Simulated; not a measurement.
Molecule: C2H2ClF3 (charge 0, singlet). SMILES: C(CCl)(F)(F)F
Geometry from a B3LYP-D3(BJ)/def2-TZVP optimisation:
```xyz
8

C     -0.7468    -0.5363    -0.3693
C      0.7252    -0.2391    -0.1612
F      1.0808     0.9542    -0.6575
F      1.4501    -1.1814    -0.8035
F      1.0751    -0.2701     1.1323
Cl    -1.7884     0.6567     0.4435
H     -0.9630    -1.5209     0.0362
H     -0.9583    -0.5146    -1.4348
```

Parts of the frozen-core correlation energy in cc-pV(T+d)Z (hartree). Frozen orbitals: 10; correlated occupied orbitals by spin: 19 and 19; virtual: 188 and 188. Spin-orbit coupling is left out. No relativistic terms.

```
term                            value
-------------------------  ----------
reference (HF)             -834.89375
MP2 opposite-spin            -0.93682
MP2 same-spin                -0.32768
CCSD correlation             -1.29013
(T)                          -0.04589
T1 diagnostic                   0.011
largest doubles amplitude       0.039
```
